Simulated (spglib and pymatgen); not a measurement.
This cell was written in a non-standard basis with a shifted origin.

```cif
data_B4Fe2Rh10Ti4
_chemical_formula_sum 'B4 Fe2 Rh10 Ti4'
_space_group_name_H-M_alt 'P 1'
_space_group_IT_number 1
_cell_length_a 9.60479
_cell_length_b 13.22227
_cell_length_c 9.60479
_cell_angle_alpha 43.414
_cell_angle_beta 83.980
_cell_angle_gamma 43.414
loop_
_space_group_symop_operation_xyz
  'x, y, z'
loop_
_atom_site_label
_atom_site_type_symbol
_atom_site_fract_x
_atom_site_fract_y
_atom_site_fract_z
_atom_site_occupancy
B1 B 0.48372 0.41437 0.56230 1
B2 B 0.98372 0.16443 0.31224 1
B3 B 0.73366 0.91449 0.81224 1
B4 B 0.23366 0.16443 0.06230 1
Fe1 Fe 0.60869 0.66443 0.18727 1
Fe2 Fe 0.10869 0.66443 0.68727 1
Rh1 Rh 0.89491 0.45140 0.61408 1
Rh2 Rh 0.10869 0.66443 0.18727 1
Rh3 Rh 0.18188 0.30502 0.47349 1
Rh4 Rh 0.68188 0.87746 0.40105 1
Rh5 Rh 0.60869 0.66443 0.68727 1
Rh6 Rh 0.39491 0.30502 0.26046 1
Rh7 Rh 0.82247 0.02384 0.11408 1
Rh8 Rh 0.53550 0.45140 0.97349 1
Rh9 Rh 0.32247 0.87746 0.76046 1
Rh10 Rh 0.03550 0.02384 0.90105 1
Ti1 Ti 0.93268 0.51645 0.01126 1
Ti2 Ti 0.43268 0.16443 0.86328 1
Ti3 Ti 0.28470 0.81241 0.36328 1
Ti4 Ti 0.78470 0.16443 0.51126 1
```

Task: Find the space group, the conventional cell and the occupied Wyckoff positions.

Result: Tetragonal, point group 4/mmm, Pearson symbol tP20; the primitive cell holds 20 atoms. Sites, in one of the equivalent choices of origin:

Space group P4/mbm (No. 127); a = b = 9.0871 Å, c = 3.1106 Å, α = β = γ = 90.00°

```json
[
 {"atom": "Ti", "site": "4g", "symmetry": "m.2m", "x": "0.1760", "y": "0.3240", "z": "0.0000"},
 {"atom": "Fe", "site": "2a", "symmetry": "4/m..", "x": "0.0000", "y": "0.0000", "z": "0.0000"},
 {"atom": "B", "site": "4g", "symmetry": "m.2m", "x": "0.3750", "y": "0.1250", "z": "0.0000"},
 {"atom": "Rh", "site": "8j", "symmetry": "m..", "x": "0.2138", "y": "0.0732", "z": "0.5000"},
 {"atom": "Rh", "site": "2c", "symmetry": "m.mm", "x": "0.0000", "y": "0.5000", "z": "0.5000"}
]
```

The structure is the DFT-relaxed one (GGA, GGA+U or r2SCAN) of Materials Project entry mp-1189775. Worked out with spglib and pymatgen to 0.01 Å.
